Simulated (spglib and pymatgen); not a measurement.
Simulated powder pattern, Co Kα, λ = 1.79026 Å (kinematic, ideal powder, no thermal factors, no anomalous dispersion; the 14 strongest lines at most, above 1 %, up to 2θ = 90°):

```tsv
2θ (°)	I/Imax (%)
29.76	40
33.37	38
38.34	100
44.08	76
45.31	12
47.91	59
49.27	11
54.09	50
62.16	19
62.96	35
63.92	12
70.08	10
79.87	11
82.11	24
```

Problem. Pick the candidate that matches the pattern.
A) VGe2, P6₂22 (No. 180), a = b = 4.7742 Å, c = 6.5840 Å, α = β = 90.00°, γ = 120.00°
B) VO2, Pnnm (No. 58), a = 4.4787 Å, b = 4.5295 Å, c = 3.0375 Å, α = β = γ = 90.00°
C) V3Ge, Pm-3n (No. 223), a = b = c = 4.7402 Å, α = β = γ = 90.00°
D) V5Sb4, I4/m (No. 87), a = b = 9.8600 Å, c = 3.4678 Å, α = β = γ = 90.00°

Solution. D, V5Sb4, I4/m (No. 87), a = b = 9.8600 Å, c = 3.4678 Å, α = β = γ = 90.00°

Other candidates: VO2, DFT-relaxed, Materials Project mp-547074; V3Ge, DFT-relaxed, Materials Project mp-1221; VGe2, DFT-relaxed, Materials Project mp-1084800.

Coordinates from mp-30536 of the Materials Project (computed, not measured). Worked out with spglib and pymatgen to 0.01 Å.
